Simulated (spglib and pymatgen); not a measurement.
# HfNi3 in R-3m

```cif
data_Hf9Ni27
_chemical_formula_sum 'Hf9 Ni27'
_space_group_name_H-M_alt 'R-3m :H'
_space_group_IT_number 166
_space_group_name_Hall '-R 3 2"'
_cell_length_a 5.21919
_cell_length_b 5.21919
_cell_length_c 19.08410
_cell_angle_alpha 90.000
_cell_angle_beta 90.000
_cell_angle_gamma 120.000
loop_
_atom_site_label
_atom_site_type_symbol
_atom_site_symmetry_multiplicity
_atom_site_Wyckoff_symbol
_atom_site_fract_x
_atom_site_fract_y
_atom_site_fract_z
_atom_site_occupancy
Hf1 Hf 6 c 0.00000 0.00000 0.21880 1
Hf2 Hf 3 a 0.00000 0.00000 0.00000 1
Ni1 Ni 18 h 0.17740 0.35480 0.11007 1
Ni2 Ni 9 e 0.00000 0.50000 0.00000 1
```

Problem. Decompose the zone-centre vibrations into irreducible representations and say which are IR or Raman active.

Solution. Point group -3m, 12 atoms in the primitive cell, 36 modes. Γ = 3A1g + A2g + 4Eg + 2A1u + 6A2u + 8Eu. Acoustic: A2u + Eu. IR active: 5A2u + 7Eu. Raman active: 3A1g + 4Eg. Silent: A2g + 2A1u. (Labels as in phonopy's character tables, standard setting.)…

Coordinates from mp-7285 of the Materials Project (computed, not measured). By spglib and pymatgen, symprec 0.01 Å.
